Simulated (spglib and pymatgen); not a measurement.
Space group Pna2₁ (No. 33); a = 6.0548 Å, b = 5.7105 Å, c = 8.4184 Å, α = 90.00°, β = 90.00°, γ = 90.00°

```
atom  site  symmetry       x       y       z
----  ----  --------  ------  ------  ------
In      4a         1  0.0006  0.5005  0.4848
Bi      4a         1  0.0612  0.0017  0.7070
O       4a         1  0.2071  0.1978  0.0651
O       4a         1  0.0509  0.6163  0.2424
O       4a         1  0.1619  0.1592  0.4711
```

Q: Treat the ions as point charges In +3, Bi +3, O -2: what are the Madelung potentials and the lattice sum per formula unit?

A: Ewald energy -156.00 eV per InBiO3 (-15051 kJ/mol). Potentials: In (4a) -32.24 V, Bi (4a) -28.92 V, O (4a at 0.207, 0.198, 0.065) 21.40 V, O (4a at 0.051, 0.616, 0.242) 21.68 V, O (4a at 0.162, 0.159, 0.471) 21.18 V (zero of potential: the cell average). This is the point-charge term alone, without repulsion, polarisation or covalency.

The structure is the DFT-relaxed one (GGA, GGA+U or r2SCAN) of Materials Project entry mp-556892. By spglib and pymatgen, symprec 0.01 Å.
